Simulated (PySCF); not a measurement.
Gas-phase reaction: C₄H₁₀ (n-butane) + 2 H ⇌ 2 C₂H₆

Computed with PySCF (xtb for GFN2) and rigid-rotor harmonic-oscillator thermochemistry at 1 bar. The comparison is the NASA 1993 polynomial table, which mixes measured and estimated data. S°(298 K) at PBE0/def2-TZVP differs from the NASA 1993 table for C₄H₁₀ (n-butane) (-9 J/mol/K); whether the harmonic model or the table's entry is off was not settled. † marks an energy on the PBE0/def2-TZVP geometry and frequencies; other levels use their own. MP2 freezes the core. Open shells (unrestricted): H (multiplicity 2); the rest are closed-shell singlets. GFN2 has no spin-polarisation term. B3LYP is the form with VWN-RPA correlation. MP2 isn't extrapolated to the basis-set limit; its ΔH°(298 K) is -429.6 kJ in def2-SVP and -449.5 kJ in def2-TZVPP. The harmonic model lacks anharmonicity and excited electronic states, which grow with temperature; levels with a mode under 35 cm⁻¹ are left out. Internal rotation in C₄H₁₀ (n-butane), C₂H₆ is treated as a harmonic vibration of one conformer, which makes the entropy rough.

| level | ΔH°(298 K), kJ | minus table | ΔG°(1200 K), kJ |
|---|---|---|---|
| table | -477.9 | - | -355.4 |
| B3LYP/def2-TZVP† | -494.7 | -16.8 | -381.9 |
| BLYP/def2-TZVP† | -492.2 | -14.3 | -379.3 |
| GFN2-xTB | -540.1 | -62.2 | -425.6 |
| HF/def2-TZVP† | -391.4 | 86.5 | -278.5 |
| M06-2X/def2-TZVP† | -470.3 | 7.6 | -357.4 |
| MP2/def2-SVP† | -429.6 | 48.3 | -316.7 |
| PBE/def2-TZVP† | -463.7 | 14.2 | -350.8 |
| PBE0/def2-SVP† | -454.9 | 23.0 | -342.0 |
| LDA/def2-TZVP† | -485.5 | -7.6 | -372.6 |
